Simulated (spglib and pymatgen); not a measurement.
Space group P-4m2 (No. 115); a = b = 4.566 Å, c = 10.875 Å, α = β = γ = 90.00°

```json
[
 {"atom": "Ba", "site": "2g", "symmetry": "2mm.", "x": "0.0000", "y": "0.5000", "z": "0.2536"},
 {"atom": "Ga", "site": "2g", "symmetry": "2mm.", "x": "0.5000", "y": "0.0000", "z": "0.1282"},
 {"atom": "Ga", "site": "2g", "symmetry": "2mm.", "x": "0.5000", "y": "0.0000", "z": "0.3712"},
 {"atom": "Ga", "site": "1d", "symmetry": "-4m2", "x": "0.0000", "y": "0.0000", "z": "0.5000"},
 {"atom": "Ga", "site": "1a", "symmetry": "-4m2", "x": "0.0000", "y": "0.0000", "z": "0.0000"},
 {"atom": "Ga", "site": "1c", "symmetry": "-4m2", "x": "0.5000", "y": "0.5000", "z": "0.5000"},
 {"atom": "Ag", "site": "1b", "symmetry": "-4m2", "x": "0.5000", "y": "0.5000", "z": "0.0000"}
]
```

Q: Do the factor-group analysis of the Γ-point phonons.

A: Point group -42m, 10 atoms in the primitive cell, 30 modes. Γ = 3A1 + 7B2 + 10E. Acoustic: B2 + E. IR active: 6B2 + 9E. Raman active: 3A1 + 6B2 + 9E. Silent: none. (Labels as in phonopy's character tables, standard setting.)

Q: State what symmetry allows for the dielectric, piezoelectric and elastic tensors.

A: 
| Quantity | Value |
|---|---|
| Point group | -42m |
| Centre of inversion | no |
| Chiral (Sohncke) group | no |
| Spontaneous polarisation | forbidden |
| Dielectric tensor | 2 independent; non-zero ε11, ε22, ε33 |
| Piezoelectric tensor | 2 independent; non-zero d15, d24, d31, d32 |
| Elastic tensor | 6 independent; non-zero C11, C12, C13, C22, C23, C33, C44, C55, C66 |

(Cartesian frame: a along x, b in the xy plane; Voigt indices.)

Structure: Materials Project mp-1228403, relaxed with DFT. By spglib and pymatgen, symprec 0.01 Å.
